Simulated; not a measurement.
One composition, many first guesses: Al(Me)2(OH2). Multiplicity 2 throughout.

Atoms are numbered as in this geometry, which each start damages in one way:

```xyz
12

Al     0.4086     0.7318     0.5767
C      1.6944     0.0286    -0.8509
H      1.6646    -1.0633    -0.9663
H      2.7233     0.2632    -0.5517
H      1.5717     0.4502    -1.8569
C     -0.8054    -0.6279     1.5219
H     -1.1417    -1.4691     0.9001
H     -1.7112    -0.1694     1.9412
H     -0.2860    -1.0796     2.3729
O     -1.1128     1.0778    -0.7946
H     -1.0346     1.1379    -1.7518
H     -1.9707     0.7198    -0.5406
```
Charge 0, spin multiplicity 2.

The numbers are results of PBE0/def2-TZVP, unrestricted, not measurements.

|  | start | first stationary point | final structure | point group | ΔE (kcal/mol) |
|---|---|---|---|---|---|
| A | all coordinates scaled by 1.25 | minimum | same bonds | Cs | 0.0 |
| B | positions of C2 and O10 exchanged | minimum | lost C–H, C–H, C–H, O–H …; formed Al–H, C–H, C–H, H–O … (bonds: 2 Al–C, 1 Al–H, 1 Al–O, 5 C–H, 2 H–O) | C1 | 14.5 |
| C | bond O10-H11 stretched by 0.5 A | minimum | same bonds | Cs | 0.0 |
| D | positions of C6 and O10 exchanged | minimum | lost C–H, C–H, C–H, O–H …; formed Al–H, C–H, C–H, H–O … (bonds: 2 Al–C, 1 Al–H, 1 Al–O, 5 C–H, 2 H–O) | C1 | 14.5 |
| E | all coordinates scaled by 0.88 | minimum | same bonds | Cs | 0.0 |

ΔE is the electronic energy of the final structure above the lowest one found. Bonds are judged by distance (1.2 times the sum of covalent radii, 1.32 for bridging hydrogen, 1.5 where pieces are held stiffly; atoms across a flat four-ring of two O, N, S or halogen bridges, and doubly bridged s-block atoms, are not joined). An optimiser finds the nearest stationary point, so a lower structure may exist.
